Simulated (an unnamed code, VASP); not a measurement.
# Ga2SeO in two plane-wave programs, part 2 of 2

One calculation is typed for both programs; each brings its own data sets. How far apart do they land? Of the first pair: The structure shown is the start of the unnamed-code relaxation below; VASP solves that cell, so the two are compared at the walk's first step.

VASP 6.6.1 and the unnamed code.

So far: Starting point; the unnamed code: relaxation, PBE; VASP: single point, PBE, start cell, pair 1.

**3. VASP: single point, PBE, start cell, pair 1 (continued)**

Level of this step: PBE; plane waves and PAW (Se, Ga_d, O) (VASP).

Numbers of over 12 decimals in the logs are rounded to 6 here.

From OUTCAR (step 3):

```text
ion  position               nearest neighbor table
   1  0.000  0.000  0.251-   3 2.28   3 2.28   3 2.28
   2  0.667  0.333  0.356-   4 2.21   4 2.21   4 2.21   3 2.29
   3  0.667  0.333  0.286-   1 2.28   1 2.28   1 2.28   2 2.29
   4  0.000  0.000  0.386-   2 2.21   2 2.21   2 2.21

  LATTYP: Found a hexagonal cell.
 ALAT       =     3.4482510000
 C/A-ratio  =     9.4311165284

 Subroutine GETGRP returns: Found  6 space group operations
 (whereof  6 operations were pure point group operations)

The static configuration has the point symmetry C_3v.

 Found     12 irreducible k-points:

   k-points           NKPTS =     12   k-points in BZ     NKDIM =     12   number of bands    NBANDS=     25

   dimension x,y,z NGX =    28 NGY =   28 NGZ =  250
   dimension x,y,z NGXF=    56 NGYF=   56 NGZF=  500

   ENCUT  =  520.0 eV  38.22 Ry    6.18 a.u.   6.41  6.41 60.47*2*pi/ulx,y,z

   NELECT =      38.0000    total number of electrons

 k-points in reciprocal lattice and weights: Automatic mesh
   0.00000000  0.00000000  0.00000000       0.012
   0.11111111  0.00000000  0.00000000       0.074
   0.22222222 -0.00000000  0.00000000       0.074
   0.33333333 -0.00000000  0.00000000       0.074
   0.44444444 -0.00000000  0.00000000       0.074
   0.11111111  0.11111111  0.00000000       0.074
   0.22222222  0.11111111  0.00000000       0.148
   0.33333333  0.11111111  0.00000000       0.148
   0.44444444  0.11111111  0.00000000       0.074
   0.22222222  0.22222222  0.00000000       0.074
   0.33333333  0.22222222  0.00000000       0.148
   0.33333333  0.33333333  0.00000000       0.025

 dipolmoment           0.000000      0.000000      0.161280 electrons x Angstroem

 average (electrostatic) potential at core
       1 -62.6566       2 -73.9105       3 -74.6916       4 -78.4504

 E-fermi :  -3.5153

 k-point     1 :       0.0000    0.0000    0.0000
  band No.  band energies     occupation
    ...
     15      -5.4429      2.00000
     16      -5.4429      2.00000
     17      -5.0105      2.00000
     18      -5.0105      2.00000
     19      -4.7259      2.00000
     20      -2.5231      0.00000
     21      -0.4703      0.00000
     22       0.3308      0.00000
     23       0.9508      0.00000
     24       1.1242      0.00000
    ...

 k-point     2 :       0.1111    0.0000    0.0000
  band No.  band energies     occupation
    ...
     15      -6.2170      2.00000
     16      -5.7748      2.00000
     17      -5.5320      2.00000
     18      -5.2943      2.00000
     19      -4.6576      2.00000
     20      -2.0383      0.00000
     21      -0.0475      0.00000
     22       0.4691      0.00000
     23       0.9445      0.00000
     24       1.1897      0.00000
    ...

 k-point     3 :       0.2222   -0.0000    0.0000
  band No.  band energies     occupation
    ...
     15      -7.7218      2.00000
     16      -6.2263      2.00000
     17      -5.9574      2.00000
     18      -5.6757      2.00000
     19      -4.6752      2.00000
     20      -1.4553      0.00000
     21      -0.9780      0.00000
     22       0.8310      0.00000
     23       1.2783      0.00000
     24       1.7690      0.00000
    ...

  Total        1.6713940      1.6713940      4.1266456     -0.0000003      0.0000000     -0.0000000
  in kB        7.9964837      7.9964839     19.7431931     -0.0000013      0.0000000     -0.0000000
  external PRESSURE =      11.9120535 kB  Pullay stress =       0.0000000 kB

  energy-cutoff  :      520.00
  volume of cell :      334.88
      direct lattice vectors                 reciprocal lattice vectors
     3.448251000  0.000000000  0.000000000     0.290002091  0.167432832  0.000000000
    -1.724126000  2.986273000  0.000000000     0.000000000  0.334865567  0.000000000
     0.000000000  0.000000000 32.520857000     0.000000000  0.000000000  0.030749497

 POSITION                                       TOTAL-FORCE (eV/Angst)
 -----------------------------------------------------------------------------------
      0.00000      0.00000      8.17637        -0.000000      0.000000     -2.636971
      1.72413      0.99542     11.58203         0.000000      0.000000      4.477113
      1.72413      0.99542      9.29414        -0.000000      0.000000      0.948453
      0.00000      0.00000     12.53680        -0.000000      0.000000     -2.788595
 -----------------------------------------------------------------------------------
    total drift:                               -0.000425      0.000215      0.000004

  FREE ENERGIE OF THE ION-ELECTRON SYSTEM (eV)
  ---------------------------------------------------
  free  energy   TOTEN  =       -16.4926190033 eV

  energy  without entropy=      -16.4926190032  energy(sigma->0) =      -16.49261900

 vacuum level on the upper side and lower side of the slab         3.538         0.704

 total charge
# of ion       s       p       d       tot
------------------------------------------
    1        1.466   2.500   0.055   4.021
    2        0.854   0.585  10.005  11.443
    3        0.922   0.980  10.052  11.953
    4        1.583   3.234   0.000   4.817
--------------------------------------------------
tot          4.825   7.298  20.112  32.235

[... 3 further parts left out ...]
```

**4. Differences**

Known differences besides the potentials themselves: the unnamed code cuts the interaction across the vacuum, VASP repeats the sheet with a dipole correction (LDIPOL); the data sets hold 48 valence electrons in the unnamed code (on its default PAW (the set named soft_2) files) and 38 in VASP; the cutoff is 420 eV in the unnamed code and 520 eV in VASP. Total energies have different zeros and are not compared.

Forces (eV/Å; atoms numbered as in POSCAR):

```tsv
atom	unnamed code x, y, z	VASP x, y, z
Se1	0.000, 0.000, -2.601	0.000, 0.000, -2.637
Ga2	0.000, 0.000, 4.494	0.000, 0.000, 4.477
Ga3	0.000, 0.000, 0.926	0.000, 0.000, 0.948
O4	0.000, 0.000, -2.818	0.000, 0.000, -2.789
```

The forces differ by 16 meV/Å r.m.s., which is 0.9 % of the r.m.s. force of 1.724 eV/Å (both taken over all components). Where the cell holds vacuum, a pressure given here is an average over it and none of the material.

**5. The unnamed code: relaxation, PBE**

This run makes the geometry at which the two programs are then compared.

The structure compared here is the end of the unnamed-code relaxation.

This is the run of step 2 again, met here at its other cell.

**6. VASP: single point, PBE, relaxed cell, pair 2**

The same cell, functional, mesh and smearing now go to VASP, with its own data sets.

INCAR

```
SYSTEM = Ga2SeO
PREC = Accurate
ENCUT = 520
EDIFF = 1E-06
NELM = 120
ISMEAR = -1
SIGMA = 0.05
LREAL = .FALSE.
ALGO = Normal
GGA = PE
NBANDS = 25
LORBIT = 11
LWAVE = .FALSE.
LCHARG = .FALSE.
ISIF = 2
LDIPOL = .TRUE.
IDIPOL = 3
DIPOL = 0.5 0.5 0.32
LVHAR = .TRUE.
LASPH = .TRUE.
GGA_COMPAT = .FALSE.
EFERMI = MIDGAP
NELMDL = -8
```

POSCAR

```
Ga2SeO
1.0
    3.4625296374      0.0000000029      0.0000000000
   -1.7312648212      2.9986386259      0.0000000000
    0.0000000000      0.0000000000     32.5208567467
Se Ga O
1 2 1
Direct
    0.0000000000      0.0000000000      0.2468333217
    0.6666666667      0.3333333333      0.3641412791
    0.6666666667      0.3333333333      0.2876597779
    0.0000000000      0.0000000000      0.3802166328
```

KPOINTS

```
Automatic mesh
0
Gamma
9 9 1
0 0 0
```

The projector-augmented-wave data sets are Se, Ga_d and O (PBE family, release 64).

On the command line:

```sh
> mpirun -np 1 vasp_std
```

What it wrote:

```text
[... set-up lines as in an earlier step ...]
 entering main loop
       N       E                     dE             d eps       ncg     rms          rms(c)
DAV:   1     0.279498755857E+03    0.27950E+03   -0.16815E+04   672   0.136E+03
DAV:   2     0.274502670876E+02   -0.25205E+03   -0.24474E+03   767   0.299E+02
DAV:   3    -0.171719014081E+02   -0.44622E+02   -0.43932E+02   763   0.122E+02
DAV:   4    -0.195054752077E+02   -0.23336E+01   -0.23263E+01   886   0.317E+01
[...]
DAV:  26    -0.175000718401E+02   -0.11431E-05   -0.22272E-08   509   0.133E-03    0.100E-04
DAV:  27    -0.175000728484E+02   -0.10083E-05   -0.24164E-08   494   0.126E-03    0.485E-05
DAV:  28    -0.175000732885E+02   -0.44009E-06   -0.57272E-09   477   0.636E-04
   1 F= -.17500073E+02 E0= -.17499895E+02  d E =-.357311E-03
```

Parts of OUTCAR (step 6):

```text
  Total        0.1788590      0.1788590      0.0563029      0.0000000      0.0000000      0.0000000
  in kB        0.8486759      0.8486759      0.2671540      0.0000000      0.0000000      0.0000000
  external PRESSURE =       0.6548353 kB  Pullay stress =       0.0000000 kB

 POSITION                                       TOTAL-FORCE (eV/Angst)
 -----------------------------------------------------------------------------------
      0.00000      0.00000      8.02723        -0.000000      0.000000     -0.034535
      1.73126      0.99955     11.84219         0.000000     -0.000000     -0.020482
      1.73126      0.99955      9.35494        -0.000000     -0.000000      0.025769
      0.00000      0.00000     12.36497        -0.000000      0.000000      0.029248
 -----------------------------------------------------------------------------------
    total drift:                                0.000002     -0.000001     -0.000697

  FREE ENERGIE OF THE ION-ELECTRON SYSTEM (eV)
  ---------------------------------------------------
  free  energy   TOTEN  =       -17.5000732885 eV

  energy  without entropy=      -17.4997159777  energy(sigma->0) =      -17.49989463

[... 1 part as in an earlier step ...]

[... 2 further parts left out ...]
[key lines of the parts left out:]
E-fermi :  -2.8325
```

**7. Side by side**

What differs besides the data sets and the points named for the pairs above, as far as they apply: the data sets hold 48 valence electrons in the unnamed code (on its default PAW (the set named soft_2) files) and 38 in VASP. Total energies have different zeros and are not compared.

The two programs side by side:

```tsv
quantity	unnamed code	VASP	difference
gap on the k mesh (eV)	0.394	0.386	+0.007
```

The largest component of a force difference here is 33 meV/Å. A gap on the mesh is an upper bound, since the band edges may lie between its points. Where the cell holds vacuum, a pressure given here is an average over it and none of the material.

**8. Summary of results**

```yaml
r_m_s_force_difference_single_point_pbe_start_cell_pair_1: 0.91 % of the r.m.s. force
r_m_s_force_difference_single_point_pbe_relaxed_cell_pair_2: 16 meV/Å
```

**Reading.** The r.m.s. force difference is 16 meV/Å (single point, PBE, relaxed cell, pair 2), beyond the 12 meV/Å picked in this series as the mark of a large difference. The data sets hold unlike numbers of valence electrons (48 in the unnamed code and 38 in VASP), so part of the differences may come from the potentials. What causes the difference of the single point, PBE, relaxed cell, pair 2 pair stays open here. How closely two codes agree says nothing of how well the functional describes the real material.

[Lines on the potential files, build, host, timing and source positions are cut from VASP's logs without a mark.]

[Logs are printed without paths, hosts, clocks, repeated set-up lines and the standing remarks that a program may print on its own settings, such as how far it seeks lower states.]

[Hosts, paths, dates, database ids (printed as entryN), source tags and the programs' standing remarks are cut or masked in the printed files.]

[VASP runs that did not converge can be left out without a line of their own.]
